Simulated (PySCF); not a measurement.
Positional isomers: styrene silyl+vinyl. All species are isolated molecules in the gas phase. One relaxed conformer stands for each flexible species; it need not be the lowest. Strings in code marks are SMILES.

The LUMO from two functionals at the same geometries (B3LYP-D3(BJ)/def2-SVP), both in PySCF: PBE-D3(BJ)/def2-TZVP and B3LYP-D3(BJ)/def2-TZVP. B3LYP has the VWN-RPA correlation part, as in Gaussian. 

| species | B3LYP-D3(BJ)/def2-TZVP (eV) |
|---|---|
| `[SiH3]c1cc(ccc1)C(C=C)=C` (C–C–C–C torsion 171°, C–C–C–C torsion 126°) | -1.32 |
| `C=C/C(=C/[SiH3])c1ccccc1` (C–C–C–C torsion -174°, C–C–C–C torsion -118°) | -1.58 |
| `C=C/C(=C\[SiH3])c1ccccc1` (C–C–C–C torsion -167°, C–C–C–C torsion -127°) | -1.70 |
| `C=C/C=C/c1ccc([SiH3])cc1` (C–C–C–C torsion 180°, C–C–C–C torsion -2°) | -1.94 |

Task: What does PBE-D3(BJ)/def2-TZVP give for each?

Result: 
- `[SiH3]c1cc(ccc1)C(C=C)=C` (C–C–C–C torsion 171°, C–C–C–C torsion 126°): -2.04
- `C=C/C(=C/[SiH3])c1ccccc1` (C–C–C–C torsion -174°, C–C–C–C torsion -118°): -2.29
- `C=C/C(=C\[SiH3])c1ccccc1` (C–C–C–C torsion -167°, C–C–C–C torsion -127°): -2.39
- `C=C/C=C/c1ccc([SiH3])cc1` (C–C–C–C torsion 180°, C–C–C–C torsion -2°): -2.58
Over these rows, drawn at random from the members with no instability flagged (it was tested for open shells, ions and some series alone), PBE minus B3LYP-D3(BJ): mean -0.69 eV, from -0.73 eV to -0.64 eV.
